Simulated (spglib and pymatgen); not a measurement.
Sc₃IrC₄ structure problem

```yaml
crystal:
  lattice:
    - [-1.72852, 2.21894, 6.11005]
    - [1.72852, -2.21894, 6.11005]
    - [1.72852, 2.21894, -6.11005]
  atoms:
    - { symbol: Sc, position: [0.50000, 0.50000, 0.00000] }
    - { symbol: Sc, position: [0.80965, 0.30965, 0.50000] }
    - { symbol: Sc, position: [0.19035, 0.69035, 0.50000] }
    - { symbol: Ir, position: [0.00000, 0.00000, 0.00000] }
    - { symbol: C, position: [0.20871, 0.87210, 0.33661] }
    - { symbol: C, position: [0.79129, 0.12790, 0.66339] }
    - { symbol: C, position: [0.53549, 0.87210, 0.66339] }
    - { symbol: C, position: [0.46451, 0.12790, 0.33661] }
```

Q: Write the same structure as an XYZ file.

A: 
```xyz
8
Lattice="-1.7285 2.2189 6.1100 1.7285 -2.2189 6.1100 1.7285 2.2189 -6.1100" Properties=species:S:1:pos:R:3 pbc="T T T"
Sc     0.0000     0.0000     6.1100
Sc     0.0000     2.2189     3.7840
Sc     1.7285     0.0000     2.3261
Ir     0.0000     0.0000     0.0000
C      1.7285    -0.7251     4.5471
C      0.0000     2.9440     1.5629
C      1.7285     0.7251     4.5471
C      0.0000     1.4938     1.5629
```

Structure: Materials Project mp-1092328, relaxed with DFT. (spglib and pymatgen; tolerance 0.01 Å.)
